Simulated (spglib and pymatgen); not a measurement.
# Cs$_{2}$Sn$_{3}$(SbS$_{5}$)$_{2}$ structure problem

Space group P2₁/c (No. 14); a = 7.1944 Å, b = 13.7949 Å, c = 12.3009 Å, α = γ = 90.00°, β = 120.75°

```csv
atom,site,symmetry,x,y,z
Cs,4e,1,0.5392,0.3350,0.1554
Sn,2b,-1,0.5000,0.5000,0.5000
Sn,4e,1,0.1067,0.5533,0.1519
Sb,4e,1,0.0087,0.6419,0.4034
S,4e,1,0.4006,0.8295,0.0380
S,4e,1,0.0781,0.4713,0.3688
S,4e,1,0.5072,0.0599,0.2033
S,4e,1,0.0712,0.1908,0.3156
S,4e,1,0.9320,0.3977,0.0565
```

Primitive lattice vectors (Å):
```
 7.1944   0.0000   0.0000
 0.0000  13.7949   0.0000
-6.2899   0.0000  10.5711
```

Problem. Compute the reciprocal basis b1, b2, b3 (a_i·b_j = 2π δ_ij).

Solution. rows in 1/Å:
```
0.8733  0.0000  0.5196
0.0000  0.4555  0.0000
0.0000  0.0000  0.5944
```

Zone volume 0.2364 Å⁻³.

Problem. Reduce the Γ-centred 6×4×4 Monkhorst–Pack mesh by symmetry and time reversal: how many points are left?

Solution. 42 of 96.

Coordinates from mp-1195304 of the Materials Project (computed, not measured). By spglib and pymatgen, symprec 0.01 Å.
